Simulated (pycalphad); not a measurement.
All values are pycalphad results on the COST 507 light-alloy database (1999) (1 atm), not direct measurements. These are 1990s assessments: newer ones move some temperatures and phases. Amounts are mole fractions of atoms.

**Question.** Give the equilibrium state of Cu-42.6Mg (at.%) at 277 °C.

**Answer.** LAVES_C15, fraction 0.729, with 33.7 Mg at.%; CUMG2, fraction 0.271, with 66.7 Mg at.%.

**Question.** Give the equilibrium state of Cu-42.6Mg (at.%) at 727 °C.

**Answer.** 
```
T = 1000.00 K, P = 101325 Pa, N = 1 mol of atoms
G = -58603 J/mol, H = 17366 J/mol, S = 75.97 J/(mol K)  (SER reference)
chemical potentials (J/mol): Cu -57041, Mg -60709
phase             fraction      x(Cu)      x(Mg)
LIQUID              0.6842     0.5354     0.4646
LAVES_C15           0.3158     0.6576     0.3424
```

Database names, with the compositions (at.%) that they take in these runs: LAVES_C15: Cu 65-67 Mg 33-35; CUMG2: Mg 67 Cu 33.
